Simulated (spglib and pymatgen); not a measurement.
Film: Cs2SbBr6, Fm-3m (No. 225), a = b = c = 10.9788 Å, α = β = γ = 90.00°.

Substrate: Cu, Fm-3m (No. 225), a = b = c = 3.5774 Å, α = β = γ = 90.00°; face (110).

Find a small coincidence cell for low-index faces of Cs2SbBr6 on Cu (110), and its misfit.

This is not unique; one that fits is lattice matching after Zur and McGill, cells up to 250 Å², about 3 % in length and 1 % in angle, strain as put on the film; geometry alone, chemistry at the interface ignored.

```tsv
film face	film meshes	substrate meshes	area (Å²)	side 1 (Å)	side 2 (Å)	angle (°)	strain 1 (%)	strain 2 (%)
(001)	none	–	–	–	–	–	–	–
(110)	1	9	81.4	7.59	10.73	90.0	-2.2	-2.2
(111)	none	–	–	–	–	–	–	–
(211)	none	–	–	–	–	–	–	–
```

Cu: Structure: Materials Project mp-30, relaxed with DFT.

Structure: Materials Project mp-28269, relaxed with DFT. (spglib and pymatgen; tolerance 0.01 Å.)
